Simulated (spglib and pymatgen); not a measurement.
CsMgGaF6 in Imma

Space group Imma (No. 74); a = 7.3376 Å, b = 7.3839 Å, c = 10.4193 Å, α = β = γ = 90.00°

| atom | site | symmetry | x | y | z |
|---|---|---|---|---|---|
| Cs | 4e | mm2 | 0.0000 | 0.2500 | 0.6214 |
| Mg | 4c | .2/m. | 0.2500 | 0.2500 | 0.2500 |
| Ga | 4a | 2/m.. | 0.0000 | 0.0000 | 0.0000 |
| F | 4e | mm2 | 0.0000 | 0.7500 | 0.0661 |
| F | 4e | mm2 | 0.0000 | 0.2500 | 0.3183 |
| F | 16j | 1 | 0.1861 | 0.0533 | 0.1210 |

Question: Decompose the zone-centre vibrations into irreducible representations and say which are IR or Raman active.

Answer: Point group mmm, 18 atoms in the primitive cell, 54 modes. Γ = 6Ag + 3B1g + 6B2g + 6B3g + 5Au + 10B1u + 9B2u + 9B3u. Acoustic: B1u + B2u + B3u. IR active: 9B1u + 8B2u + 8B3u. Raman active: 6Ag + 3B1g + 6B2g + 6B3g. Silent: 5Au. (Labels as in phonopy's character tables, standard setting.)

Question: Which tensor components does the point group allow?

Answer: Point group: mmm
Centre of inversion: yes
Chiral (Sohncke) group: no
Spontaneous polarisation: forbidden
Dielectric tensor: 3 independent; non-zero ε11, ε22, ε33
Piezoelectric tensor: all zero
Elastic tensor: 9 independent; non-zero C11, C12, C13, C22, C23, C33, C44, C55, C66

(Cartesian frame: a along x, b in the xy plane; Voigt indices.)

The structure is the DFT-relaxed one (GGA, GGA+U or r2SCAN) of Materials Project entry mp-1225927. By spglib and pymatgen, symprec 0.01 Å.
